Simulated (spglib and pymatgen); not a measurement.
```yaml
crystal:
  lattice:
    - [7.22075, 0.00000, 0.00000]
    - [-3.61038, 6.25335, 0.00000]
    - [0.00000, 0.00000, 5.55538]
  atoms:
    - { symbol: Y, position: [0.33333, 0.66667, 0.75000] }
    - { symbol: Y, position: [0.66667, 0.33333, 0.25000] }
    - { symbol: Er, position: [0.16555, 0.33110, 0.25000] }
    - { symbol: Er, position: [0.83445, 0.66890, 0.75000] }
    - { symbol: Er, position: [0.83445, 0.16555, 0.75000] }
    - { symbol: Er, position: [0.16555, 0.83445, 0.25000] }
    - { symbol: Er, position: [0.66890, 0.83445, 0.25000] }
    - { symbol: Er, position: [0.33110, 0.16555, 0.75000] }
```

Q: Give the reciprocal lattice vectors (with 2π) and the volume of the Brillouin zone.

A: rows in 1/Å:
```
0.8702  0.5024  0.0000
0.0000  1.0048  0.0000
0.0000  0.0000  1.1310
```

Zone volume 0.9889 Å⁻³.

Q: How many irreducible k-points remain of a Γ-centred 4×4×4 mesh, with time reversal?

A: 12 of 64.

Q: Which high-symmetry points and path would a band plot use?

A: One answer among several that fit: the path of Hinuma et al. (seekpath, lattice type hP2): Γ–M, M–K, K–Γ, Γ–A, A–L, L–H, H–A, L–M, H–K.

```
point      k1      k2      k3
-----  ------  ------  ------
Γ      0.0000  0.0000  0.0000
M      0.5000  0.0000  0.0000
K      0.3333  0.3333  0.0000
A      0.0000  0.0000  0.5000
L      0.5000  0.0000  0.5000
H      0.3333  0.3333  0.5000
```

The structure is the DFT-relaxed one (GGA, GGA+U or r2SCAN) of Materials Project entry mp-1187847. By spglib and pymatgen, symprec 0.01 Å.
